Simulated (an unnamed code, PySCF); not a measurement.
Gas-phase reaction in SMILES: CCCF -> [CH2]CCF + H atom (the C-H bond at the site shown breaks; other sites are not compared here)
Structures are relaxed separately at B3LYP-D3(BJ)/def2-TZVP in the unnamed code, one conformer each, not searched for the lowest.
Geometry of the first species:
SMILES: CCCF
```xyz
11

C      1.5972     0.1985     0.1045
C      0.4634    -0.7788    -0.1922
C     -0.8764    -0.3178     0.3362
F     -1.2573     0.8787    -0.2853
H      1.3939     1.1739    -0.3382
H      1.7230     0.3383     1.1809
H      2.5435    -0.1649    -0.2985
H      0.3757    -0.9435    -1.2696
H      0.6749    -1.7544     0.2580
H     -0.8372    -0.1203     1.4111
H     -1.6624    -1.0486     0.1336
```
Charge 0, spin multiplicity 1.

Wanted: bond dissociation energy (enthalpy at 298 K, with B3LYP-D3(BJ) rigid-rotor harmonic-oscillator terms from PySCF), in kcal/mol. Valence correlation only, unless marked. UHF or UKS for open shells. No spin-orbit coupling. Non-relativistic. CBS marks a two-point X^-3 extrapolation of the correlation energy; Hartree-Fock from the larger set. The bracket is a focal-point correction in the basis named.

RI-MP2/CBS(cc-pVTZ,cc-pVQZ)+[CCSD(T)-MP2]/cc-pVTZ (unnamed code) gives 102.3 kcal/mol.

Problem. Another calculation gave 101.0 kcal/mol. Which level was it?
A) BHLYP/def2-TZVPD (unnamed code)
B) wB97X-V/def2-TZVPD (unnamed code)
C) SVWN5/def2-TZVPD (unnamed code)
D) HF/def2-TZVPD (PySCF)

Solution. B, wB97X-V/def2-TZVPD (unnamed code). The others give 97.9 (BHLYP), 75.2 (HF), 109.6 (SVWN5) kcal/mol.
